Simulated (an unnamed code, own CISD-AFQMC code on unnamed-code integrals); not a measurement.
HOS, SMILES `[O+]S` (excited triplet) (charge 1, multiplicity 3). This triplet is an excited state, 1.22 eV above the relaxed singlet at the level composite: frozen-core CCSD(T) with HF/cc-pV5Z and the correlation energy extrapolated as X^-3 from cc-pVQZ and cc-pV5Z, plus phaseless AFQMC minus CCSD(T) in cc-pVTZ // B3LYP-D3(BJ)/def2-TZVP (unnamed code).

Cartesian coordinates (Å):
```xyz
3

O      1.1351    -0.2598     0.0000
S     -0.0968     0.6415     0.0000
H     -1.0383    -0.3817     0.0000
```
Charge +1, spin multiplicity 3.

Frozen-core correlation energies in cc-pVTZ at a geometry from B3LYP-D3(BJ)/def2-TZVP, on an HF energy of -472.61646 Ha (<S^2> = 2.04). Wave-function levels are from the unnamed code, the walk from an own CISD-AFQMC code on the unnamed code integrals (time step 0.005/Ha, trial state from CCSD amplitudes, largest double 0.07).

```csv
level,correlation energy (mHa)
MP2,-337.3
CCSD,-372.0
CCSD(T),-388.4
```

Problem. What correlation energy does phaseless AFQMC give, and where does it lie among these levels?

Solution. -389.9 ± 0.4 mHa (one standard error). AFQMC minus each level: MP2 -52.6 mHa, CCSD -17.9 mHa, CCSD(T) -1.5 mHa.
